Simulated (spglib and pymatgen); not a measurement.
Space group I4/mcm (No. 140); a = b = 6.281 Å, c = 9.578 Å, α = β = γ = 90.00°

```json
[
 {"atom": "Ga", "site": "4c", "symmetry": "4/m..", "x": "0.0000", "y": "0.0000", "z": "0.0000"},
 {"atom": "Ga", "site": "16l", "symmetry": "..m", "x": "0.1503", "y": "0.3497", "z": "0.1432"},
 {"atom": "Ni", "site": "4a", "symmetry": "422", "x": "0.0000", "y": "0.0000", "z": "0.2500"}
]
```

List the spots of the zero-order Laue zone for the beam along [011].

one of each Friedel pair, out to 0.86 1/Å (kinematic intensities, thin crystal, no double diffraction; above 0.5 % of the strongest):

```csv
hkl,g (1/Å),d (Å),I (%)
200,0.318,3.141,9.8
2 1 -1,0.371,2.696,57
2 -1 1,0.371,2.696,57
0 2 -2,0.381,2.626,1.5
400,0.637,1.570,9.2
2 3 -3,0.654,1.529,6.2
2 -3 3,0.654,1.529,6.2
4 1 -1,0.665,1.505,8.0
4 -1 1,0.665,1.505,8.0
0 4 -4,0.762,1.313,100
2 4 -4,0.825,1.212,4.1
2 -4 4,0.825,1.212,4.1
4 3 -3,0.855,1.169,1.4
4 -3 3,0.855,1.169,1.4
```

Structure: Materials Project mp-1095578, relaxed with DFT. By spglib and pymatgen, symprec 0.01 Å.
